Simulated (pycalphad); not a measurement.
Effect of Cu content in Al-Cu-Zn

Source of the numbers: pycalphad with the COST 507 light-alloy database (1999); pressure 1 atm. These are 1990s assessments: newer ones move some temperatures and phases. The system is extrapolated from its subsystems; higher-order compounds may be missing. Phase fractions are per mole of atoms.

| alloy | liquidus (°C) | first solid | solidus (°C) | phases at 227 °C |
|---|---|---|---|---|
| Al-2.184Cu-5.329Zn (wt.%) | 645 | fcc | 584 | fcc 0.97, ALCU_THETA 0.03 |
| Al-4.336Cu-5.262Zn (wt.%) | ? | fcc | ? | ? |
| Al-6.413Cu-5.197Zn (wt.%) | 634 | fcc | 525 | fcc 0.91, ALCU_THETA 0.09 |
| Al-8.461Cu-5.134Zn (wt.%) | 628 | fcc | 524 | fcc 0.88, ALCU_THETA 0.12 |
| Al-12.39Cu-5.012Zn (wt.%) | 617 | fcc | 523 | fcc 0.83, ALCU_THETA 0.17 |

### Question
Some entries are withheld; supply them.

### Answer

- Al-4.336Cu-5.262Zn (wt.%), liquidus (°C): 639
- Al-4.336Cu-5.262Zn (wt.%), solidus (°C): 537
- Al-4.336Cu-5.262Zn (wt.%), phases at 227 °C: fcc 0.94, ALCU_THETA 0.06

Database names, with the compositions (at.%) that they take in these runs: ALCU_THETA: Al 67 Cu 32.
